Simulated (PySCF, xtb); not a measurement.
H₄Si₂, SMILES [SiH2]=[SiH2] (connectivity only; charge and spin as stated), charge +1, multiplicity 2.

Harmonic wavenumbers (cm⁻¹) from xtb with GFN2-xTB at its own minimum, in rising order: 223, 247, 354, 396, 519, 555, 656, 770, 2276, 2293, 2295, 2308.

Q: What does PBE-D3(BJ)/def2-TZVP (PySCF 2.14.0) give at its own minimum? (Estimate from the structure and the level; the computed values follow.)

A: 340, 345, 363, 496, 498, 579, 818, 901, 2208, 2210, 2255, 2264. Paired by order, the mean absolute difference is 75 cm⁻¹ and the zero-point energies are 18.4 and 19.0 kcal/mol.
